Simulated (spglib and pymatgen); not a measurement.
KErTe2 structure problem

This cell was written in a non-standard basis with a shifted origin.

```cif
data_ErKTe2
_chemical_formula_sum 'Er1 K1 Te2'
_space_group_name_H-M_alt 'P 1'
_space_group_IT_number 1
_cell_length_a 8.55592
_cell_length_b 24.48066
_cell_length_c 4.45460
_cell_angle_alpha 90.000
_cell_angle_beta 74.911
_cell_angle_gamma 17.493
loop_
_space_group_symop_operation_xyz
  'x, y, z'
loop_
_atom_site_label
_atom_site_type_symbol
_atom_site_fract_x
_atom_site_fract_y
_atom_site_fract_z
_atom_site_occupancy
Er1 Er 0.27598 0.00749 0.60317 1
K1 K 0.27598 0.50749 0.60317 1
Te1 Te 0.27598 0.74342 0.60317 1
Te2 Te 0.27598 0.27157 0.60317 1
```

What is the symmetry of this crystal? Give space group, standard cell and sites.

Trigonal, point group -3m, Pearson symbol hR4; the primitive cell holds 4 atoms. Sites, in one of the equivalent choices of origin:

Space group R-3m, hexagonal axes (No. 166); a = 4.4546 Å, b = 4.4546 Å, c = 24.4807 Å, α = 90.00°, β = 90.00°, γ = 120.00°

| atom | site | symmetry | x | y | z |
|---|---|---|---|---|---|
| K | 3b | -3m | 0.0000 | 0.0000 | 0.5000 |
| Er | 3a | -3m | 0.0000 | 0.0000 | 0.0000 |
| Te | 6c | 3m | 0.0000 | 0.0000 | 0.2641 |

Structure: Materials Project mp-9263, relaxed with DFT. By spglib and pymatgen, symprec 0.01 Å.
